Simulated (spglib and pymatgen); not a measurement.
Space group P6/mmm (No. 191); a = b = 5.0463 Å, c = 10.9598 Å, α = β = 90.00°, γ = 120.00°

| atom | site | symmetry | x | y | z |
|---|---|---|---|---|---|
| Pr | 1a | 6/mmm | 0.0000 | 0.0000 | 0.0000 |
| Pr | 2e | 6mm | 0.0000 | 0.0000 | 0.3296 |
| Ni | 3g | mmm | 0.5000 | 0.5000 | 0.5000 |
| Ni | 4h | 3m. | 0.3333 | 0.6667 | 0.3190 |
| Ni | 6i | 2mm | 0.5000 | 0.5000 | 0.1331 |
| B | 2c | -6m2 | 0.3333 | 0.6667 | 0.0000 |

Task: List all atoms of the conventional cell.

Result: 18 atoms, in fractional coordinates:

```json
[
 {"atom": "Pr", "x": "0.0000", "y": "0.0000", "z": "0.0000"},
 {"atom": "Pr", "x": "0.0000", "y": "0.0000", "z": "0.3296"},
 {"atom": "Pr", "x": "0.0000", "y": "0.0000", "z": "0.6704"},
 {"atom": "Ni", "x": "0.0000", "y": "0.5000", "z": "0.5000"},
 {"atom": "Ni", "x": "0.5000", "y": "0.0000", "z": "0.5000"},
 {"atom": "Ni", "x": "0.5000", "y": "0.5000", "z": "0.5000"},
 {"atom": "Ni", "x": "0.3333", "y": "0.6667", "z": "0.3190"},
 {"atom": "Ni", "x": "0.3333", "y": "0.6667", "z": "0.6810"},
 {"atom": "Ni", "x": "0.6667", "y": "0.3333", "z": "0.3190"},
 {"atom": "Ni", "x": "0.6667", "y": "0.3333", "z": "0.6810"},
 {"atom": "Ni", "x": "0.0000", "y": "0.5000", "z": "0.1331"},
 {"atom": "Ni", "x": "0.0000", "y": "0.5000", "z": "0.8669"},
 {"atom": "Ni", "x": "0.5000", "y": "0.0000", "z": "0.1331"},
 {"atom": "Ni", "x": "0.5000", "y": "0.0000", "z": "0.8669"},
 {"atom": "Ni", "x": "0.5000", "y": "0.5000", "z": "0.1331"},
 {"atom": "Ni", "x": "0.5000", "y": "0.5000", "z": "0.8669"},
 {"atom": "B", "x": "0.3333", "y": "0.6667", "z": "0.0000"},
 {"atom": "B", "x": "0.6667", "y": "0.3333", "z": "0.0000"}
]
```

The structure is the DFT-relaxed one (GGA, GGA+U or r2SCAN) of Materials Project entry mp-1188184. By spglib and pymatgen, symprec 0.01 Å.
